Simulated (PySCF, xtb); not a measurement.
GeH8N2Si, SMILES N[SiH2][NH][GeH3]. One conformer was computed; it need not be the lowest.

Harmonic wavenumbers (cm⁻¹) from GFN2-xTB in xtb at its own minimum, in rising order: 57, 105, 136, 195, 240, 401, 515, 532, 543, 578, 591, 643, 729, 772, 804, 818, 836, 853, 887, 924, 1142, 1527, 1933, 2010, 2063, 2177, 2210, 3441, 3473, 3518.

Question: What does r2SCAN-D4/def2-SVP in PySCF give at its own minimum? (An estimate is asked for; the answer gives what the named calculation found.)

Answer: 55, 59, 166, 197, 300, 364, 425, 542, 590, 637, 671, 765, 827, 844, 869, 876, 900, 936, 962, 980, 1179, 1537, 2116, 2141, 2169, 2179, 2192, 3573, 3580, 3684. Paired by order, the mean absolute difference is 68 cm⁻¹ and the zero-point energies are 49.5 and 51.9 kcal/mol.
